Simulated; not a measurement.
**The 2H-HfCl2 bilayer (2H stacking) between two gates**

Aim: screening and gap of the neutral 2H-HfCl2 bilayer (2H stacking) between oppositely charged gates.

Main program and level: unnamed code; plane-wave DFT, PBE-D3(BJ), built-in PAW.

## 1. The structure

The cell holds 6 atoms: 4 Cl and 2 Hf. Cell: a = 3.561 Å, b = 3.561 Å, c = 51.217 Å, α = 90.0°, β = 90.0°, γ = 120.0°. Regions: layer 1: 2H-HfCl2, 3 atoms (2 Cl and 1 Hf); layer 2: 2H-HfCl2, 3 atoms (2 Cl and 1 Hf). Vacuum lies along c.

## 2. Relaxation

The starting cell is a guess, so the in-plane lattice and the atoms are relaxed first, with the slab cut off from its images along the normal.

Input file input.yaml:

```yaml
crystal:
  lattice:
    - [3.5607, 0.0, 0.0]
    - [-1.78035, 3.0836566553, 0.0]
    - [0.0, 0.0, 51.2169069182]
  atoms:
    - { symbol: Cl, position: [0.3333333333, 0.6666666667, 0.4012346945] }
    - { symbol: Hf, position: [0.0, 0.0, 0.4354856252] }
    - { symbol: Cl, position: [0.3333333333, 0.6666666667, 0.4697365559] }
    - { symbol: Cl, position: [0.0, 0.0, 0.5302634441] }
    - { symbol: Hf, position: [0.3333333333, 0.6666666667, 0.5645143748] }
    - { symbol: Cl, position: [0.0, 0.0, 0.5987653055] }
  periodic: [true, true, false]
kpoints:
  mp_grid: { grid: [12, 12, 1] }
hamiltonian:
  xc: pbe
  dispersion: d3bj
scf:
  occupations: { method: fermi_dirac, width: 0.05 }
  convergence: { dr2_threshold: 1.0e-09 }
relax:
  f_tol: 0.004
  max_steps: 90
  cell: {}
output:
  write_potential: true
  write_density: true
  volumetric_format: npy
```

The run is started by

```sh
> dft run input.yaml --threads 4 --pin off --max-ram 8192MiB --backend cpu --events-out ev --progress --plain --runs-dir out
```

Numbers of over 12 decimals in the logs are rounded to 6 here.

Log:

```text
Warning: relax.cell: scf.convergence.dr2_threshold = 1e-9 eV is looser than the 1.48261652909e-10 eV advised for a relaxation that steers and ends on the stress (1e-10 eV for each atom of the cell: 6, times the square of relax.cell.stress_2d_tol = 0.05 N/m over 20.1 Å (the atoms' height at the walk's start and 5 Å past either face), 2.485e-2 GPa, over a crystal's default 0.05). What an SCF threshold leaves in a stress goes as its square root, and in the free energy as the threshold itself, and one threshold admits the most on a small cell: [figures from the program's tests cut] Set scf.convergence.dr2_threshold to 1.48261652909e-10 eV or tighter. [rest of the remark cut]
Engine: dft, x86_64-unknown-linux-gnu
Pseudopotentials: kind: paw
Pseudopotential: Cl, paw, valence charge 7, recommended cutoff 420 eV (normal), Cl.paw
Pseudopotential: Hf, paw, valence charge 26, recommended cutoff 420 eV (normal), Hf.paw
Functional definition: PBE
  parameter kappa = 0.804
  parameter beta = 0.066725
  exchange = pbe_x(kappa = kappa, mu = beta*pi^2/3)
  correlation = pbe_c(beta = beta)
Crystal: 6 atoms, lattice volume = 562.360 Å³
Basis set: ecut = 420 eV, 10845 PW (Γ), exchange–correlation on 48×48×720 points (8 copies of the dense FFT grid, shifted against one another)
Bands: 48, of which v1, the nominal top of the filled ones, is band 40 counted from 1 (39 counted from 0)
Symmetry: 12 space group operations
Space group: P-3m1 (ITA 164), of the structure as read, at distance tolerance 8.3e-5 Å
k-points: 19 of 144
Non-local potential: Cl, projectors of the file, l = 0: 2, l = 1: 2, l = 2: 2
Non-local potential: Hf, projectors of the file, l = 0: 3, l = 1: 2, l = 2: 2, l = 3: 3
PAW form: soft (Blöchl's): semilocal exchange-correlation on the pseudo side does not see the compensation charge
PAW one-centre angular grid: Cl, 110 points (default); XC on 64 Gauss nodes
PAW one-centre angular grid: Hf, 590 points (default); XC on 64 Gauss nodes
Initial density: superposition of atomic densities (neutral atoms: chi_scale 0, normalization atom), corrected by the library's trained network
Initial wavefunctions: pseudopotential atomic-orbital guess
Functional: x = pbe(κ = 0.804, μ = 0.219515), c = pbe(β = 0.066725)
SCF iter   1: F=—  HF=-35770.456932 eV  |F-HF|=—  |Δ(HF+E_count)|=         —  Δρ=2.21e-3  dr2=3.76e-2  ethr=1.77e-3  ⟨swp⟩=12.1  Hψ=4993  notcnv=0
preconditioner: auto → Resta (q_TF=auto, 1.971 Å⁻¹)  ε∞=2.0  [insulator: Δε(μ)=1.051 eV  Ē_g=12.405 eV  σ=0.050 eV  W_gap=1.00  n_scr=32 (ndim 8)  ℏωp=12.5 eV  f_vac=0.742  D(μ)=0.00/eV (n_scr^D=0)  ε∞_Penn≈2.0  vacuum switching on, ρ_ref=1.1e-2 e/Å³]
SCF iter   2: F=—  HF=-35770.457229 eV  |F-HF|=—  |Δ(HF+E_count)|=   2.97e-4  Δρ=1.06e-3  dr2=7.66e-3  ethr=4.70e-5  ⟨swp⟩=3.2  Hψ=2452  notcnv=0  defer=39
SCF iter   3: F=—  HF=-35770.458647 eV  |F-HF|=—  |Δ(HF+E_count)|=   1.42e-3  Δρ=4.64e-4  dr2=2.41e-3  ethr=9.58e-6  ⟨swp⟩=3.4  Hψ=1935  notcnv=0  defer=39
SCF iter   4: F=—  HF=-35770.458864 eV  |F-HF|=—  |Δ(HF+E_count)|=   2.17e-4  Δρ=1.49e-4  dr2=2.11e-4  ethr=3.01e-6  ⟨swp⟩=3.7  Hψ=2011  notcnv=0  defer=39
SCF iter   5: F=—  HF=-35770.458899 eV  |F-HF|=—  |Δ(HF+E_count)|=   3.49e-5  Δρ=6.29e-5  dr2=4.37e-5  ethr=2.64e-7  ⟨swp⟩=3.2  Hψ=1584  notcnv=0  defer=39
SCF iter   6: F=—  HF=-35770.458867 eV  |F-HF|=—  |Δ(HF+E_count)|=   3.24e-5  Δρ=1.74e-5  dr2=2.05e-6  ethr=5.47e-8  ⟨swp⟩=3.2  Hψ=1844  notcnv=0  defer=39
SCF iter   7: F=—  HF=-35770.458933 eV  |F-HF|=—  |Δ(HF+E_count)|=   6.64e-5  Δρ=6.93e-6  dr2=2.03e-7  ethr=2.56e-9  ⟨swp⟩=3.2  Hψ=2082  notcnv=0  defer=39
SCF iter   8: F=—  HF=-35770.458934 eV  |F-HF|=—  |Δ(HF+E_count)|=   4.96e-7  Δρ=2.89e-6  dr2=2.90e-8  ethr=2.54e-10  ⟨swp⟩=3.3  Hψ=1934  notcnv=0  defer=39
SCF iter   9: F=—  HF=-35770.458934 eV  |F-HF|=—  |Δ(HF+E_count)|=   2.03e-7  Δρ=4.28e-7  dr2=1.10e-9  ethr=3.62e-11  ⟨swp⟩=3.2  Hψ=1902  notcnv=0  defer=39
SCF iter  10: F=-35770.458934 eV  HF=-35770.458934 eV  |F-HF|=1.02e-9  |Δ(HF+E_count)|=  7.49e-10  Δρ=1.20e-7  dr2=3.89e-11  ethr=1.25e-12  ⟨swp⟩=11.5  Hψ=7268  notcnv=0
SCF 1 converged in 10 iterations: F = -35770.458934 eV  dr2 = 3.89e-11
  greatest PAW one-centre occupation: 0.998 electrons in one spin orbital (limit 2), on the Hf atom at site 4 (counted from 0), in its partial waves of l = 3
relax step   1: F+E_penalty+E_count = -35770.45893382 eV  Δ(F+E_penalty+E_count) = +0.000e0 eV  max|allowed force component| = 8.054e-1 eV/Å  Δτ_max = 0.0000 Å  P = -15.301 N/m  Ω = 562.360 Å³  fix = [c, alpha, beta]  reactions: c -0.000 N/m  (10 SCF iters, accepted)
Crystal: 6 atoms, lattice volume = 507.866 Å³
Basis set: ecut = 420 eV, 9987 PW (Γ), exchange–correlation on 48×48×720 points (8 copies of the dense FFT grid, shifted against one another)
Initial density: handed on by an earlier stage of this run
Initial wavefunctions: those handed on with the density
iter 1 solved again at ethr=8.24e-4 eV; its pass at ethr=3.10e-3 eV (dr2=6.59e-1 eV) is discarded
SCF iter   1: F=—  HF=-35771.338841 eV  |F-HF|=—  |Δ(HF+E_count)|=         —  Δρ=5.62e-3  dr2=6.58e-1  ethr=8.24e-4  ⟨swp⟩=2.0  Hψ=6010  notcnv=0
preconditioner: auto → Resta (q_TF=auto, 2.005 Å⁻¹)  ε∞=2.1  [insulator: Δε(μ)=1.278 eV  Ē_g=12.860 eV  σ=0.050 eV  W_gap=1.00  n_scr=32 (ndim 8)  ℏωp=13.2 eV  f_vac=0.744  D(μ)=0.00/eV (n_scr^D=0)  ε∞_Penn≈2.1  vacuum switching on, ρ_ref=1.2e-2 e/Å³]
SCF iter   2: F=—  HF=-35771.201515 eV  |F-HF|=—  |Δ(HF+E_count)|=   1.37e-1  Δρ=2.35e-3  dr2=4.05e-2  ethr=8.22e-4  ⟨swp⟩=4.2  Hψ=1661  notcnv=0
SCF iter   3: F=—  HF=-35771.190335 eV  |F-HF|=—  |Δ(HF+E_count)|=   1.12e-2  Δρ=9.72e-4  dr2=4.29e-3  ethr=5.06e-5  ⟨swp⟩=3.1  Hψ=2153  notcnv=0  defer=44
SCF iter   4: F=—  HF=-35771.190072 eV  |F-HF|=—  |Δ(HF+E_count)|=   2.63e-4  Δρ=2.19e-4  dr2=2.64e-4  ethr=5.36e-6  ⟨swp⟩=2.9  Hψ=1790  notcnv=0  defer=44
SCF iter   5: F=—  HF=-35771.190133 eV  |F-HF|=—  |Δ(HF+E_count)|=   6.03e-5  Δρ=7.34e-5  dr2=5.86e-5  ethr=3.30e-7  ⟨swp⟩=3.4  Hψ=1873  notcnv=0  defer=44
SCF iter   6: F=—  HF=-35771.190149 eV  |F-HF|=—  |Δ(HF+E_count)|=   1.65e-5  Δρ=4.47e-5  dr2=4.49e-5  ethr=7.32e-8  ⟨swp⟩=3.5  Hψ=1884  notcnv=0  defer=44
SCF iter   7: F=—  HF=-35771.190147 eV  |F-HF|=—  |Δ(HF+E_count)|=   2.61e-6  Δρ=2.04e-5  dr2=7.15e-6  ethr=5.61e-8  ⟨swp⟩=2.8  Hψ=1145  notcnv=0  defer=44
SCF iter   8: F=—  HF=-35771.190215 eV  |F-HF|=—  |Δ(HF+E_count)|=   6.80e-5  Δρ=5.81e-6  dr2=5.26e-7  ethr=8.94e-9  ⟨swp⟩=3.0  Hψ=1568  notcnv=0  defer=44
[...]
SCF iter   6: F=—  HF=-35771.255705 eV  |F-HF|=—  |Δ(HF+E_count)|=   3.18e-6  Δρ=3.66e-5  dr2=4.94e-6  ethr=1.57e-7  ⟨swp⟩=3.7  Hψ=2010  notcnv=0  defer=3
SCF iter   7: F=—  HF=-35771.255764 eV  |F-HF|=—  |Δ(HF+E_count)|=   5.93e-5  Δρ=7.26e-6  dr2=2.33e-7  ethr=6.18e-9  ⟨swp⟩=3.1  Hψ=2078  notcnv=0  defer=3
SCF iter   8: F=—  HF=-35771.255764 eV  |F-HF|=—  |Δ(HF+E_count)|=   4.14e-8  Δρ=4.22e-6  dr2=6.41e-8  ethr=2.91e-10  ⟨swp⟩=3.4  Hψ=2263  notcnv=0  defer=3
SCF iter   9: F=—  HF=-35771.255764 eV  |F-HF|=—  |Δ(HF+E_count)|=   8.87e-8  Δρ=1.16e-6  dr2=5.48e-9  ethr=8.01e-11  ⟨swp⟩=3.1  Hψ=1833  notcnv=0  defer=3
SCF iter  10: F=-35771.255764 eV  HF=-35771.255764 eV  |F-HF|=2.69e-10  |Δ(HF+E_count)|=   2.49e-9  Δρ=2.56e-7  dr2=3.02e-10  ethr=1.25e-12  ⟨swp⟩=13.2  Hψ=8292  notcnv=0
SCF 3 converged in 10 iterations: F = -35771.255764 eV  dr2 = 3.02e-10
relax step   3: F+E_penalty+E_count = -35771.25576444 eV  Δ(F+E_penalty+E_count) = -6.555e-2 eV  max|allowed force component| = 3.050e-1 eV/Å  Δτ_max = 0.1928 Å  P = +1.918 N/m  Ω = 476.360 Å³  energy of the carried Pulay correction = +1.830e-3 eV  fix = [c, alpha, beta]  reactions: c +0.000 N/m  (10 SCF iters, accepted)
[...]
relax step   4: F+E_penalty+E_count = -35771.28913617 eV  Δ(F+E_penalty+E_count) = -3.337e-2 eV  max|allowed force component| = 3.151e-2 eV/Å  Δτ_max = 0.1460 Å  P = -0.292 N/m  Ω = 488.467 Å³  energy of the carried Pulay correction = +1.554e-3 eV  fix = [c, alpha, beta]  reactions: c -0.000 N/m  (10 SCF iters, accepted)
[...]
relax step   5: F+E_penalty+E_count = -35771.29160449 eV  Δ(F+E_penalty+E_count) = -2.468e-3 eV  max|allowed force component| = 1.238e-2 eV/Å  Δτ_max = 0.0412 Å  P = -0.060 N/m  Ω = 488.001 Å³  energy of the carried Pulay correction = +1.565e-3 eV  fix = [c, alpha, beta]  reactions: c -0.000 N/m  (9 SCF iters, accepted)
[...]
relax step   6: F+E_penalty+E_count = -35771.29211325 eV  Δ(F+E_penalty+E_count) = -5.088e-4 eV  max|allowed force component| = 9.577e-3 eV/Å  Δτ_max = 0.0373 Å  P = -0.039 N/m  Ω = 488.025 Å³  energy of the carried Pulay correction = +1.564e-3 eV  fix = [c, alpha, beta]  reactions: c -0.000 N/m  (9 SCF iters, accepted)
[...]
relax step   7: F+E_penalty+E_count = -35771.29217104 eV  Δ(F+E_penalty+E_count) = -5.779e-5 eV  max|allowed force component| = 3.553e-3 eV/Å  Δτ_max = 0.0074 Å  P = +0.026 N/m  Ω = 487.857 Å³  energy of the carried Pulay correction = +1.568e-3 eV  fix = [c, alpha, beta]  reactions: c +0.000 N/m  (8 SCF iters, accepted)
Initial wavefunctions: pseudopotential atomic-orbital guess (no wavefunctions were taken with the density)
iter 1 solved again at ethr=1.41e-7 eV; its pass at ethr=3.10e-3 eV (dr2=1.13e-4 eV) is discarded
SCF iter   1: F=—  HF=-35771.290788 eV  |F-HF|=—  |Δ(HF+E_count)|=         —  Δρ=4.10e-5  dr2=9.58e-7  ethr=1.41e-7  ⟨swp⟩=6.9  Hψ=9937  notcnv=0
preconditioner: auto → Resta (q_TF=auto, 2.018 Å⁻¹)  ε∞=2.1  [insulator: Δε(μ)=0.899 eV  Ē_g=12.845 eV  σ=0.050 eV  W_gap=1.00  n_scr=32 (ndim 8)  ℏωp=13.4 eV  f_vac=0.741  D(μ)=0.00/eV (n_scr^D=0)  ε∞_Penn≈2.1  vacuum switching on, ρ_ref=1.2e-2 e/Å³]
SCF iter   2: F=—  HF=-35771.290650 eV  |F-HF|=—  |Δ(HF+E_count)|=   1.38e-4  Δρ=3.34e-5  dr2=3.01e-6  ethr=1.20e-9  ⟨swp⟩=4.1  Hψ=2770  notcnv=0
SCF iter   3: F=—  HF=-35771.290649 eV  |F-HF|=—  |Δ(HF+E_count)|=   5.48e-7  Δρ=1.46e-5  dr2=3.09e-7  ethr=1.20e-9  ⟨swp⟩=2.7  Hψ=1853  notcnv=0
SCF iter   4: F=—  HF=-35771.290649 eV  |F-HF|=—  |Δ(HF+E_count)|=   2.01e-7  Δρ=5.81e-6  dr2=1.03e-7  ethr=3.86e-10  ⟨swp⟩=3.1  Hψ=2077  notcnv=0
SCF iter   5: F=—  HF=-35771.290649 eV  |F-HF|=—  |Δ(HF+E_count)|=   2.50e-8  Δρ=1.63e-6  dr2=2.98e-9  ethr=1.28e-10  ⟨swp⟩=3.0  Hψ=1839  notcnv=0
SCF iter   6: F=-35771.290649 eV  HF=-35771.290649 eV  |F-HF|=1.24e-10  |Δ(HF+E_count)|=   5.43e-9  Δρ=3.73e-7  dr2=5.87e-10  ethr=1.25e-12  ⟨swp⟩=16.7  Hψ=8662  notcnv=0
SCF 8 converged in 6 iterations: F = -35771.290649 eV  dr2 = 5.87e-10
relax step   8: F+E_penalty+E_count = -35771.29064948 eV  Δ(F+E_penalty+E_count) = +1.522e-3 eV  max|allowed force component| = 3.823e-3 eV/Å  Δτ_max = 0.0000 Å  P = +0.024 N/m  Ω = 487.857 Å³  fix = [c, alpha, beta]  reactions: c +0.000 N/m  stress off target by 2.44e-2 N/m on what of the cell is left free  SCF on the basis re-selected at this cell (its energy is not comparable with the rows above)  (6 SCF iters)
basis re-selected at this cell: Δ(F+E_penalty+E_count) = +1.522e-3 eV, ΔP = -0.001 N/m vs the last step (what re-selecting the basis moved, of the pressure what is left beyond the Pulay correction that the steps carried, after the strain that the cell walked since its last selection, with what the two solves' SCF thresholds leave and, on support functions, any second-order correction that the steps lacked; it is no m [...]
SCF converged after 6 iterations
Free energy (F): -35771.290649 eV
Harris-Foulkes:  -35771.290649 eV  (|F-HF|=1.24e-10)
Internal energy: -35771.290637 eV  (E = F + TS)
E sigma→0 (E₀):  -35771.290643 eV
Entropy (-TS):   -0.000013 eV (-0.002 meV/atom)
Fermi energy:    -3.278731 eV
--- Per-component energies (eV) ---
  E_band       = -1573.624227
  E_kinetic    = 1495.082132
  E_local      = -553025.955761  (includes V_loc(G=0)·N_el)
  E_nonlocal   = -2375.586223
  E_hartree    = 275244.195123
  E_xc         = -1029.172197
  E_vxc        = -1022.045902  (∫ρ·V_xc dr)
  E_paw        = -16489.185963  (= ΣΔE_a)
  E_vpaw       = 2866.481818  (= ΣTr[D̂ρ^β])
  E_aug_tail   = 0.000353  (compensation charges beyond the density's cutoff)
  E_ewald      = 260410.887529
  E_disp       = -1.555630  (pairwise vdW)
  E_smearing   = -0.000013  (= −TS)
  E_closure    = -0.000000  (closes the sum)
  Σ components = -35771.290649   (vs F -35771.290649, Δ=0.00e0)
--- Forces (eV/Å), atoms counted from 1 ---
  atom   1  Cl     0.00000000     0.00000000    -0.00283034
  atom   2  Hf     0.00000000     0.00000000    -0.00176232
  atom   3  Cl     0.00000000     0.00000000     0.00382327
  atom   4  Cl     0.00000000    -0.00000000    -0.00382327
  atom   5  Hf     0.00000000     0.00000000     0.00176232
  atom   6  Cl     0.00000000    -0.00000000     0.00283034
  max |Σ_I F_I| component: 4.63e-18 eV/Å
--- 2D stress c σ (N/m, compression-positive) ---
        0.024417       0.000000       0.000000
        0.000000       0.024417       0.000000
        0.000000       0.000000       0.000000
  P = ½ c Tr σ = 0.0244 N/m
--- Band table (eV; the first three rows and the last of 19) ---
  k-point 0: bands = [... 36 lower, -8.0884, -8.0884, -4.7243, -4.4157, -2.3614, -2.3614, -2.3218, -2.3218, ... 4 higher]
  k-point 1: bands = [... 36 lower, -8.2090, -8.1766, -4.6703, -4.4294, -2.4920, -2.4702, -2.2568, -2.2143, ... 4 higher]
  k-point 2: bands = [... 36 lower, -8.3746, -8.3522, -4.6047, -4.5339, -2.7147, -2.5280, -1.9237, -1.8768, ... 4 higher]
  k-point 18: bands = [... 36 lower, -9.3091, -9.3091, -3.7301, -3.6833, -1.5102, -1.1307, -1.0434, -1.0434, ... 4 higher]
  the weakly bound empty levels are not read free of the cell's end (no_gap_told)
--- Relaxed structure (7 steps of the walk, 7 accepted, 1 SCFs on fresh bases) ---
  F+E_penalty+E_count = -35771.29064948 eV   max|allowed force component| = 3.823e-3 eV/Å   (the final SCF, on the basis selected at the relaxed cell)
  cell:  # Å, volume = 487.8570 Å³
    - [3.316456, 0, 0]
    - [-1.658228, 2.872135, 0]
    - [0, 0, 51.2169069182]
  atoms:
    - { symbol: Cl, position: [0.333333, 0.666667, 0.402407] }
    - { symbol: Hf, position: [9.680576441127376e-18, -5.088522196306341e-17, 0.436291] }
    - { symbol: Cl, position: [0.333333, 0.666667, 0.470081] }
    - { symbol: Cl, position: [9.068309915029904e-18, -5.0885221963063406e-17, 0.529919] }
    - { symbol: Hf, position: [0.333333, 0.666667, 0.563709] }
    - { symbol: Cl, position: [8.627663424603282e-18, -5.08852219630634e-17, 0.597593] }
```

The job ended after 61 s (4 threads of Intel Xeon Platinum 8375C at 2.90GHz (Ice Lake), shared host; peak memory 1.2 GiB).

Relaxation path:

```
step  energy less that of the first step (eV)  largest force component (eV/Å)  volume (Å³)
   1                                   0.0000                          0.8054       562.36
   2                                  -0.7313                          0.5025       507.87
   3                                  -0.7968                          0.3050       476.36
   4                                  -0.8302                          0.0315       488.47
   5                                  -0.8327                          0.0124       488.00
   6                                  -0.8332                          0.0096       488.02
   7                                  -0.8332                          0.0036       487.86
  8*                                  -0.8317                          0.0038       487.86
```

Relaxation steps marked * repeat the geometry before them on a plane-wave basis chosen anew for their cell, so energy and pressure can jump there.

Forces are held to the 12 operations that the run works with; a distortion that breaks them can't arise in this run.

```
cell as run  before  after  change
      a (Å)   3.561  3.316  -6.9 %
      b (Å)   3.561  3.316  -6.9 %
```

The atoms that moved most (Å, along periodic axes as changes of fractional coordinates times the final cell, across vacuum about the mean position):

```
atom     dx     dy      dz  length
 Cl6  0.000  0.000  -0.060   0.060
 Cl1  0.000  0.000   0.060   0.060
 Hf5  0.000  0.000  -0.041   0.041
 Hf2  0.000  0.000   0.041   0.041
 Cl3  0.000  0.000   0.018   0.018
 Cl4  0.000  0.000  -0.018   0.018
```

The relaxed structure:

```xyz
6
Lattice="3.3165 0.0000 0.0000 -1.6582 2.8721 0.0000 0.0000 0.0000 51.2169" Properties=species:S:1:pos:R:3
Cl    0.0000    1.9148   20.6101
Hf    0.0000    0.0000   22.3455
Cl    0.0000    1.9148   24.0761
Cl    0.0000    0.0000   27.1408
Hf    0.0000    1.9148   28.8714
Cl    0.0000    0.0000   30.6068
```

The lattice constant a goes from 3.561 to 3.316 Å.

(Continued in part 2 of 3.)

[Logs are printed without paths, hosts, clocks, repeated set-up lines and the standing remarks that a program may print on its own settings, such as how far it seeks lower states.]

[Hosts, paths, dates, database ids (printed as entryN), source tags and the programs' standing remarks are cut or masked in the printed files.]

[Maps of the electrostatic potential energy from the program leave out the sawtooth potential of an applied field or a dipole correction, so their vacuum need not be flat; planar profiles and work functions include it.]
